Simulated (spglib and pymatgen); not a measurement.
Space group C2/m (No. 12); a = 9.594 Å, b = 6.176 Å, c = 8.276 Å, α = 90.00°, β = 115.50°, γ = 90.00°

```json
[
 {"atom": "K", "site": "2d", "symmetry": "2/m", "x": "0.0000", "y": "0.5000", "z": "0.5000"},
 {"atom": "Mn", "site": "4e", "symmetry": "-1", "x": "0.2500", "y": "0.2500", "z": "0.0000"},
 {"atom": "Cr", "site": "4i", "symmetry": "m", "x": "0.0743", "y": "0.0000", "z": "0.2668"},
 {"atom": "O", "site": "4i", "symmetry": "m", "x": "0.1847", "y": "0.0000", "z": "0.1508"},
 {"atom": "O", "site": "4i", "symmetry": "m", "x": "0.1859", "y": "0.0000", "z": "0.4793"},
 {"atom": "O", "site": "8j", "symmetry": "1", "x": "0.4603", "y": "0.2794", "z": "0.2145"},
 {"atom": "O", "site": "4i", "symmetry": "m", "x": "0.1876", "y": "0.5000", "z": "0.0752"}
]
```

Problem. Decompose the zone-centre vibrations into irreducible representations and say which are IR or Raman active.

Solution. Point group 2/m, 15 atoms in the primitive cell, 45 modes. Γ = 11Ag + 7Bg + 11Au + 16Bu. Acoustic: Au + 2Bu. IR active: 10Au + 14Bu. Raman active: 11Ag + 7Bg. Silent: none. (Labels as in phonopy's character tables, standard setting.)

Problem. Which tensor components does the point group allow?

Solution. 
```
Property                                                                                                     Value
------------------------  ----------------------------------------------------------------------------------------
Point group                                                                                                    2/m
Centre of inversion                                                                                            yes
Chiral (Sohncke) group                                                                                          no
Spontaneous polarisation                                                                                 forbidden
Dielectric tensor                                                       4 independent; non-zero ε11, ε22, ε33, ε13
Piezoelectric tensor                                                                                      all zero
Elastic tensor            13 independent; non-zero C11, C12, C13, C15, C22, C23, C25, C33, C35, C44, C46, C55, C66
```

(Cartesian frame: b along y, a along x; Voigt indices.)

The structure is the DFT-relaxed one (GGA, GGA+U or r2SCAN) of Materials Project entry mp-1104505. Worked out with spglib and pymatgen to 0.01 Å.
